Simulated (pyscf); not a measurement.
Thermochemistry of product channels of H₃C–Ga (SMILES [CH3][Ga]) [singlet] + HF (SMILES F) on the singlet surface, in kJ/mol, from CCSD(T)/def2-TZVPP + ΔMP2(QZVPP) energies (ideal gas, 1 atm, RRHO with modes under 100 cm⁻¹ raised to 100, one conformer, R ln 2 for chiral ones without a mode under 150 cm⁻¹). Single points on ωB97X-D3(BJ)/def2-SVP structures (PySCF, gas phase). MP2 and CC: frozen core, UHF for open shells. ΔMP2 is the change of the MP2 total energy from the triple- to the quadruple-zeta basis.

```json
[
 {"products": "H₃C–GaH–F (SMILES [CH3][GaH][F])", "ΔE": "-165.8", "ΔH(298 K)": "-165.8", "ΔG(900 K)": "-57.3", "ΔG(1200 K)": "-22.9"},
 {"products": "GaH (SMILES [GaH]) [singlet] + H₃C–F (SMILES CF)", "ΔE": "+100.9", "ΔH(298 K)": "+99.6", "ΔG(900 K)": "+106.0", "ΔG(1200 K)": "+109.9"},
 {"products": "F–Ga (SMILES [F][Ga]) [singlet] + CH₄ (SMILES C)", "ΔE": "-192.6", "ΔH(298 K)": "-185.6", "ΔG(900 K)": "-171.8", "ΔG(1200 K)": "-165.2"}
]
```

These are energies of the channels, which say nothing of barriers. The CCSD(T) − MP2 part came from the unnamed code, without density fitting, on the same reference. The frozen core leaves the outer d or s,p core shells of the metals and heavy elements correlated in the MP2 and CC values, and def2-TZVPP describes them poorly, which can shift differences by a few kcal/mol. Elements up to Kr have no core potential and no relativistic terms here.
